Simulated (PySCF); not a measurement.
ClO3Re (SMILES [O]=[Re](=[O])(=[O])[Cl]), singlet, geometry from GFN2-xTB (such geometries of metal compounds can be far from the true shape) (core potentials on Re); DF-PBE0/def2-SVP (PySCF).

PySCF was given this input:
```python
from pyscf import gto, scf, dft

mol = gto.M(
    atom='''
Re    0.16812656   -0.01347504   -0.11910118
O     1.15972568    1.26571270    0.26276853
O     0.90492451   -1.46700243    0.21226182
O    -0.32992847    0.06225496   -1.70391054
Cl   -1.55807447    0.12487682    1.10374294
''',
    basis='def2-svp',
    ecp={'Re': 'def2-svp'},
    verbose=4,
    symmetry=True,
)

mf = dft.RKS(mol)
mf.xc = 'pbe0'
mf.irrep_nelec = {"A'": 36, 'A"': 20}
mf = mf.density_fit(auxbasis='def2-universal-jkfit')
mf.kernel()
mf.analyze()
```

What the program printed (banner, timings and long lists left out):

```
PySCF version 2.14.0

[INPUT] verbose = 4
[INPUT] num. atoms = 5
[INPUT] num. electrons = 56
[INPUT] charge = 0
[INPUT] spin (= nelec alpha-beta = 2S) = 0
[INPUT] symmetry True subgroup None
[INPUT] Mole.unit = angstrom
[INPUT] Symbol           X                Y                Z      unit          X                Y                Z       unit  Magmom
[...]
nuclear repulsion = 285.660841253077
point group symmetry = C3v, use subgroup Cs
symmetry origin: [-3.74687077e-09 -3.58396337e-09 -6.51629677e-10]
symmetry axis x: [ 0.57303315 -0.06852396  0.8166624 ]
symmetry axis y: [-0.81425854  0.06526133  0.57682232]
symmetry axis z: [-0.09282262 -0.99551264 -0.01839931]
num. orbitals of irrep A' = 59
num. orbitals of irrep A" = 33
number of shells = 38
number of NR pGTOs = 165
number of NR cGTOs = 92
basis = def2-svp
ecp = {'Re': 'def2-svp'}

******** <class 'pyscf.df.df_jk.DFSymAdaptedRKS'> ********
method = DFSymAdaptedRKS
initial guess = minao
damping factor = 0
level_shift factor = 0
DIIS = <class 'pyscf.scf.diis.CDIIS'>
diis_start_cycle = 1
diis_space = 8
diis_damp = 0
SCF conv_tol = 1e-09
SCF conv_tol_grad = None
SCF max_cycles = 50
direct_scf = False
XC library pyscf.dft.libxc version 7.1.2
    S. Lehtola, C. Steigemann, M. J. T. Oliveira, and M. A. L. Marques,  SoftwareX 7, 1–5 (2018)
XC functionals = pbe0
    C. Adamo and V. Barone,  J. Chem. Phys. 110, 6158 (1999)
    M. Ernzerhof and G. E. Scuseria,  J. Chem. Phys. 110, 5029 (1999)
radial grids:
    Treutler-Ahlrichs [JCP 102, 346 (1995); DOI:10.1063/1.469408] (M4) radial grids

becke partition: Becke, JCP 88, 2547 (1988); DOI:10.1063/1.454033
pruning grids: <function nwchem_prune>
grids dens level: 3
symmetrized grids: True
atomic radii adjust function: <function treutler_atomic_radii_adjust>
small_rho_cutoff = 0
Freeze 56 electrons in irreps ["A'", 'A"']
    0 free electrons in irreps
Set gradient conv threshold to 3.16228e-05
Initial guess from minao.
tot grids = 85440
******** <class 'pyscf.df.df.DF'> ********
auxbasis = def2-universal-jkfit
init E= -751.345880274675
HOMO (A") = -0.371817070229885  LUMO (A') = -0.610648475982147  gap/eV = -6.49893

WARN: A' LUMO -0.610648475982147 < system HOMO -0.371817070229885

WARN: A" HOMO -0.371817070229885 > system LUMO -0.610648475982147

cycle= 1 E= -762.113295158607  delta_E= -10.8  |g|= 1.79  |ddm|= 8.05
HOMO (A") = 0.0765282055480943  LUMO (A') = -0.0693612204858557  gap/eV = -3.96985

WARN: A' LUMO -0.0693612204858557 < system HOMO 0.0765282055480943

WARN: A" HOMO 0.0765282055480943 > system LUMO -0.0693612204858557

cycle= 2 E= -753.787275398382  delta_E= 8.33  |g|= 6.03  |ddm|= 8.29
HOMO (A") = -0.0509269685868792  LUMO (A') = -0.242231729510394  gap/eV = -5.20567

WARN: A' LUMO -0.242231729510394 < system HOMO -0.0509269685868792

WARN: A" HOMO -0.0509269685868792 > system LUMO -0.242231729510394

cycle= 3 E= -762.673986894188  delta_E= -8.89  |g|=  1.3  |ddm|=  7.4
HOMO (A") = -0.129121130147008  LUMO (A') = -0.307486447112698  gap/eV = -4.85357

WARN: A' LUMO -0.307486447112698 < system HOMO -0.129121130147008

WARN: A" HOMO -0.129121130147008 > system LUMO -0.307486447112698

cycle= 4 E= -762.997633615719  delta_E= -0.324  |g|= 0.661  |ddm|= 1.02
HOMO (A") = -0.110783563052885  LUMO (A') = -0.309250578204163  gap/eV = -5.40056

WARN: A' LUMO -0.309250578204163 < system HOMO -0.110783563052885

WARN: A" HOMO -0.110783563052885 > system LUMO -0.309250578204163

cycle= 5 E= -762.994098953633  delta_E= 0.00353  |g|= 0.671  |ddm|= 0.668
HOMO (A") = -0.119882539322216  LUMO (A') = -0.323687957632709  gap/eV = -5.54583

WARN: A' LUMO -0.323687957632709 < system HOMO -0.119882539322216

WARN: A" HOMO -0.119882539322216 > system LUMO -0.323687957632709

cycle= 6 E= -763.097076950512  delta_E= -0.103  |g|= 0.193  |ddm|= 0.625
HOMO (A") = -0.14561251097964  LUMO (A') = -0.334839535061334  gap/eV = -5.14913

WARN: A' LUMO -0.334839535061334 < system HOMO -0.14561251097964

[...]
HOMO (A") = -0.139702692337595  LUMO (A') = -0.330813128714724  gap/eV = -5.20038

WARN: A' LUMO -0.330813128714724 < system HOMO -0.139702692337595

WARN: A" HOMO -0.139702692337595 > system LUMO -0.330813128714724

cycle= 8 E= -763.107114556368  delta_E= -0.0203  |g|= 0.0521  |ddm|= 0.276
HOMO (A") = -0.136141930231108  LUMO (A') = -0.325402927632726  gap/eV = -5.15005

WARN: A' LUMO -0.325402927632726 < system HOMO -0.136141930231108

WARN: A" HOMO -0.136141930231108 > system LUMO -0.325402927632726

cycle= 9 E= -763.107708604694  delta_E= -0.000594  |g|= 0.0299  |ddm|= 0.0472
HOMO (A") = -0.135551543866072  LUMO (A') = -0.324459001832335  gap/eV = -5.14043

WARN: A' LUMO -0.324459001832335 < system HOMO -0.135551543866072

WARN: A" HOMO -0.135551543866072 > system LUMO -0.324459001832335

cycle= 10 E= -763.108017979393  delta_E= -0.000309  |g|= 0.00816  |ddm|= 0.0393
HOMO (A") = -0.135342181584089  LUMO (A') = -0.324072724861758  gap/eV = -5.13562

WARN: A' LUMO -0.324072724861758 < system HOMO -0.135342181584089

WARN: A" HOMO -0.135342181584089 > system LUMO -0.324072724861758

cycle= 11 E= -763.10807762346  delta_E= -5.96e-05  |g|= 0.00351  |ddm|= 0.0369
HOMO (A") = -0.13529592126876  LUMO (A') = -0.324044001756581  gap/eV = -5.13610

WARN: A' LUMO -0.324044001756581 < system HOMO -0.13529592126876

WARN: A" HOMO -0.13529592126876 > system LUMO -0.324044001756581

cycle= 12 E= -763.108091534716  delta_E= -1.39e-05  |g|= 0.00155  |ddm|= 0.0207
HOMO (A") = -0.135364182676255  LUMO (A') = -0.324064001675928  gap/eV = -5.13478

WARN: A' LUMO -0.324064001675928 < system HOMO -0.135364182676255

WARN: A" HOMO -0.135364182676255 > system LUMO -0.324064001675928

cycle= 13 E= -763.108094695612  delta_E= -3.16e-06  |g|= 0.00048  |ddm|= 0.0123
HOMO (A") = -0.135364092534317  LUMO (A') = -0.324041534074496  gap/eV = -5.13417

WARN: A' LUMO -0.324041534074496 < system HOMO -0.135364092534317

WARN: A" HOMO -0.135364092534317 > system LUMO -0.324041534074496

cycle= 14 E= -763.108094944883  delta_E= -2.49e-07  |g|= 0.00022  |ddm|= 0.00413
HOMO (A") = -0.135364779100305  LUMO (A') = -0.32405793999345  gap/eV = -5.13460

WARN: A' LUMO -0.32405793999345 < system HOMO -0.135364779100305

WARN: A" HOMO -0.135364779100305 > system LUMO -0.32405793999345

cycle= 15 E= -763.108094962445  delta_E= -1.76e-08  |g|= 0.000128  |ddm|= 0.00114
HOMO (A") = -0.135368718135178  LUMO (A') = -0.324055124581724  gap/eV = -5.13442

WARN: A' LUMO -0.324055124581724 < system HOMO -0.135368718135178

WARN: A" HOMO -0.135368718135178 > system LUMO -0.324055124581724

cycle= 16 E= -763.108094975276  delta_E= -1.28e-08  |g|= 2.48e-05  |ddm|= 0.000867
HOMO (A") = -0.135367738309739  LUMO (A') = -0.324054509848991  gap/eV = -5.13443

WARN: A' LUMO -0.324054509848991 < system HOMO -0.135367738309739

WARN: A" HOMO -0.135367738309739 > system LUMO -0.324054509848991

cycle= 17 E= -763.108094975449  delta_E= -1.73e-10  |g|= 1.29e-05  |ddm|= 0.000145
HOMO (A") = -0.135368614629118  LUMO (A') = -0.324055193193851  gap/eV = -5.13442

WARN: A' LUMO -0.324055193193851 < system HOMO -0.135368614629118

WARN: A" HOMO -0.135368614629118 > system LUMO -0.324055193193851

Extra cycle  E= -763.108094974991  delta_E= 4.58e-10  |g|= 4.9e-05  |ddm|= 4.95e-05
converged SCF energy = -763.108094974991
**** SCF Summaries ****
Total Energy =                        -763.108094974990763
Nuclear Repulsion Energy =             285.660841253077308
One-electron Energy =                -1646.154702185260476
Two-electron Energy =                  597.385765957192461
Two-electron Coulomb Energy =          659.550658062409525
DFT Exchange-Correlation Energy =      -62.164892105217014
HOMO-LUMO gap [eV] =                    -5.134423326117993
Wave-function symmetry = A'
occupancy for each irrep:     A'   A"
                              18   10
**** MO energy ****
[...]
Dipole moment(X, Y, Z, Debye): -0.58316,  0.05409,  0.01528
```
